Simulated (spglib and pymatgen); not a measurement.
## RbMgH3 in P6₃/mmc

```cif
data_H18Mg6Rb6
_chemical_formula_sum 'Rb6 Mg6 H18'
_space_group_name_H-M_alt 'P63/mmc'
_space_group_IT_number 194
_space_group_name_Hall '-P 6c 2c'
_cell_length_a 5.88670
_cell_length_b 5.88670
_cell_length_c 14.28386
_cell_angle_alpha 90.000
_cell_angle_beta 90.000
_cell_angle_gamma 120.000
loop_
_atom_site_label
_atom_site_type_symbol
_atom_site_symmetry_multiplicity
_atom_site_Wyckoff_symbol
_atom_site_fract_x
_atom_site_fract_y
_atom_site_fract_z
_atom_site_occupancy
Rb1 Rb 2 b 0.00000 0.00000 0.25000 1
Rb2 Rb 4 f 0.33333 0.66667 0.09549 1
Mg1 Mg 4 f 0.66667 0.33333 0.15414 1
Mg2 Mg 2 a 0.00000 0.00000 0.00000 1
H1 H 6 h 0.52391 0.04782 0.25000 1
H2 H 12 k 0.33221 0.16611 0.07985 1
```

Task: Describe the stacking of atomic layers parallel to (110) and the surface mesh of an ideal cut.

Result: Surface mesh 10.196 Å × 14.284 Å, angle 90.0°, area 145.64 Å². The stacking repeats (up to a lateral shift) every 2.943 Å. Layers (atoms within 0.1 Å grouped), per mesh:

```
layer  height (Å)       atoms  gap to next (Å)
-----  ----------  ----------  ---------------
1            0.00  H6 Mg6 Rb6             1.26
2            1.26          H2             0.21
3            1.47          H8             0.21
4            1.68          H2             1.26
```

Coordinates from mp-23738 of the Materials Project (computed, not measured). (spglib and pymatgen; tolerance 0.01 Å.)
